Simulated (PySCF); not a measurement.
Mg4, SMILES [Mg]12[Mg]3[Mg]2[Mg]31 (connectivity only; charge and spin as stated), neutral, multiplicity 1. Atoms are numbered in the order given.

```xyz
4

Mg     1.0901     1.0901     1.0901
Mg    -1.0901     1.0901    -1.0901
Mg    -1.0901    -1.0901     1.0901
Mg     1.0901    -1.0901    -1.0901
```
Charge 0, spin multiplicity 1.

Geometry: PBE0-D3(BJ)/def2-TZVP.

Method: PBE0-D3(BJ)/def2-TZVP (PySCF).

Frequencies are harmonic and unscaled.

Modes within 1.5 cm⁻¹ of each other (mostly degenerate sets) share a row, with their intensities summed.

Computed vibrational spectrum:
```
mode  ν (cm⁻¹)  IR (km/mol)  moving atoms (share of kinetic energy)
----  --------  -----------  --------------------------------------
1–2        150          0.0                                Mg 100 %
3–5        174          3.1                                Mg 100 %
6          193          0.0                                Mg 100 %
```
